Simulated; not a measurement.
Output of an unnamed-code run (abridged):

```
WARN output.stress: scf.convergence.dr2_threshold = 1e-7 eV (the SCF's general default) is looser than the 4e-10 eV advised for a printed stress (1e-10 eV for …
WARN output.stress: scf.exx.energy_threshold = 1e-6 eV is looser than the 4e-8 eV advised for a stress under a hybrid functional (1e-8 eV for each atom of the …
WARN dft: RAYON_NUM_THREADS=1 ignored (pool sized by the plan → 1); use --threads N
Pseudopotentials: kind: paw
Pseudopotential: La, paw, valence charge 11
Pseudopotential: N, paw, valence charge 5
Crystal: 4 atoms, lattice volume = 74.664 Å³
Basis set: ecut = 420 eV, 1469 PW (Γ), exchange–correlation on 60×60×54 points (8 copies of the dense FFT grid, shifted against one another)
Bands: 20, of which v1, the nominal top of the filled ones, is band 16 counted from 1 (15 counted from 0)
Symmetry: 1 space group operations
Space group: P1 (ITA 1), of the structure as read, at distance tolerance 4.2e-5 Å
k-points: 42 of 80 (time reversal used)
PAW frozen core: La, regenerated for the run's functional, and the local potential with it
PAW frozen core: N, regenerated for the run's functional, and the local potential with it
Initial density: superposition of atomic densities (neutral atoms: chi_scale 0, normalization atom), corrected by the library's trained network
Initial wavefunctions: pseudopotential atomic-orbital guess
Eigensolver: davidson
Functional: x = pbe(κ = 0.804, μ = 0.2195149727645171), c = pbe(β = 0.06672455060314922), warm-up for x = pbe(κ = 0.804, μ = 0.2195149727645171) + 0.25 (exact − pbe) at short range (hse, ω = 0.20786987370883472 Å⁻¹), c = pbe(β = [...]
   [... inner SCF lines left out ...]
SCF 1 stopped early in 4 iterations: F = -13272.867688 eV  dr2 = 1.87e-4
Functional: x = pbe(κ = 0.804, μ = 0.2195149727645171) + 0.25 (exact − pbe) at short range (hse, ω = 0.20786987370883472 Å⁻¹), c = pbe(β = 0.06672455060314922); HSE06 as pw.x's `hse` composes it (authors' and Libxc's form: `xc: wpbeh`)
Exchange kernel: α = 0.2500, screened, ω = 0.2079 Å⁻¹, Wigner–Seitz truncation, v(0) = 1042.6008 eV·Å³, q-mesh 4×4×5, nearest image of the exchange supercell L = 17.83 Å, pair-density grid 24×24×18, without the augmentation charges, whose exchange [...]
SCF 2 stopped early in 8 iterations: F = -13281.536424 eV  dr2 = 1.73e-6
hybrid outer 1: dexx = +3.349e-2 eV, tail = 7.69e-5 eV
Exchange kernel: α = 0.2500, screened, ω = 0.2079 Å⁻¹, Wigner–Seitz truncation, v(0) = 1042.6008 eV·Å³, q-mesh 4×4×5, nearest image of the exchange supercell L = 17.83 Å, pair-density grid 24×24×18, without the augmentation charges, whose exchange [...]
SCF 3 converged in 9 iterations: F = -13281.535226 eV  dr2 = 2.12e-9
hybrid outer 2: dexx = +2.201e-6 eV, tail = 3.06e-8 eV, Δε = 6.16e-3 eV (about 1.53e-4 eV left of the loop's levels), ΔF = 1.45e-3 eV/Å (tail 4.62e-4)
hybrid SCF converged: 2 outer / 17 inner (+4 warm-up), last move |dexx| = 2.20e-6 eV, tail = 3.06e-8 eV
Stability not checked (fock_operator)
Free energy (F): -13281.535226 eV
Frozen-core exchange: fock
Harris-Foulkes:  -13281.535226 eV  (|F-HF|=1.87e-9)
Internal energy: -13281.535226 eV  (E = F + TS)
E sigma→0 (E₀):  -13281.535226 eV
Fermi energy:    12.589338 eV
--- Per-component energies (eV) ---
  E_band       = -40.151344
  E_kinetic    = 645.501300
  E_local      = -894.889283  (includes V_loc(G=0)·N_el)
  E_nonlocal   = 278.035099
  E_hartree    = 295.617724
  E_xc         = -324.751024
  E_vxc        = -362.029762  (∫ρ·V_xc dr)
  E_exx        = -70.384528  (= α·E_x^exact, valence–valence)
  E_paw        = -11100.500293  (= ΣΔE_a)
  E_vpaw       = -157.235554  (= ΣTr[D̂ρ^β])
  E_aug_tail   = 0.000177  (compensation charges beyond the density's cutoff)
  E_ewald      = -2109.779981
  E_core_change = -0.384418  (= ΣΔE_core)
  E_smearing   = -0.000000  (= −TS)
  E_closure    = -0.000000  (closes the sum)
  Σ components = -13281.535226   (vs F -13281.535226, Δ=-1.82e-12)
--- Forces (eV/Å), atoms counted from 1 ---
  atom   1  La    -0.14200437     0.27336410    -0.34319800
  atom   2  La     0.07249636    -0.07749408     0.46075864
  atom   3  N      0.12270914    -0.34656562    -0.12347560
  atom   4  N     -0.05319670     0.15068790     0.00593339
  max |Σ_I F_I| component: 1.84e-5 eV/Å
--- Stress (GPa, compression-positive) ---
       -3.484645      -0.045205      -0.184976
       -0.045205      -1.832865       0.589615
       -0.184976       0.589615      -2.828431
  P = ⅓ Tr σ = -2.7153 GPa (-27.153 kbar)
  The stress holds the Pulay correction. Without it, at fixed plane waves, as pw.x and ABINIT print it: P = -2.8917 GPa
--- Band table (eV; the first three rows and the last of 42) ---
  k-point 0: bands = ["-22.3920", "-21.9474", "-5.6980", "-5.6120", "-5.5043", "-4.3582", "-4.3057", "-4.2242", "-2.3820", "-1.4614", "8.2097", "9.8642", "9.9014", "10.1115", "11.0152", "11.0896", "13.8049", "14.0743", "15.2140", "16.0016"]
  k-point 1: bands = ["-22.3267", "-21.9629", "-5.8744", "-5.4769", "-5.4635", "-4.6554", "-4.4400", "-4.3955", "-2.3108", "-1.1276", "8.3248", "9.2418", "9.4690", "9.5292", "10.6569", "10.7268", "14.0984", "14.6795", "16.0750", "16.2389"]
  k-point 2: bands = ["-22.1789", "-22.0292", "-6.2839", "-5.2472", "-5.1133", "-5.0886", "-4.7123", "-4.6742", "-2.1886", "-0.6946", "8.1781", "8.2224", "9.0089", "9.0948", "10.0053", "10.0742", "14.9138", "16.1017", "16.3234", "17.1561"]
  k-point 41: bands = ["-22.0911", "-22.0420", "-6.4597", "-6.4359", "-5.4392", "-5.3943", "-5.0233", "-5.0135", "0.2829", "0.2956", "9.2963", "9.3269", "9.9418", "9.9904", "10.1103", "10.1170", "15.1073", "15.2445", "15.3139", "15.4291"]
```

The structure:

```
CELL_PARAMETERS angstrom
      4.45848     0.00000     0.00000
      0.00000     4.45848     0.00000
      0.00000     0.00000     3.75611
ATOMIC_POSITIONS crystal
  La 0.50348 0.99226 0.26510
  La 0.99981 0.50084 0.73299
  N  0.49654 0.51014 0.00756
  N  0.00017 0.99677 0.99435
```

**Question.** What input produced this log?

**Answer.** Other spellings and defaults could give the same log, and not every line can be read from it. The input that was run (DFT, HSE06, plane waves, default PAW files made with PBE):

Input for the unnamed code:
```yaml
# LaN
crystal:
  lattice:
    - [4.458480, 0.000000, 0.000000]
    - [0.000000, 4.458480, 0.000000]
    - [0.000000, 0.000000, 3.756110]
  atoms:
    - { symbol: La, position: [0.503485, -0.007738, 0.265105] }
    - { symbol: La, position: [-0.000194, 0.500837, 0.732991] }
    - { symbol: N, position: [0.496540, 0.510135, 0.007559] }
    - { symbol: N, position: [0.000170, -0.003234, -0.005654] }
basis:
  ecutwfc: 420.0 eV
kpoints:
  mp_grid: { grid: [4, 4, 5] }
hamiltonian:
  xc: hse06
  pseudopotentials: { kind: paw }
scf:
  occupations: { method: gaussian, width: 0.01 eV }
output:
  forces: true
  eigenvalues: true
  stress: true
```

The starting cell comes from a database of computed structures (which also holds hypothetical and non-ambient phases and stackings), without a prior relaxation at this level. Its atoms were displaced at random from the sites of space group no. 129. The unnamed code's pressure includes its estimate of the finite-basis (Pulay) stress.

The unnamed code is an electronic-structure program.
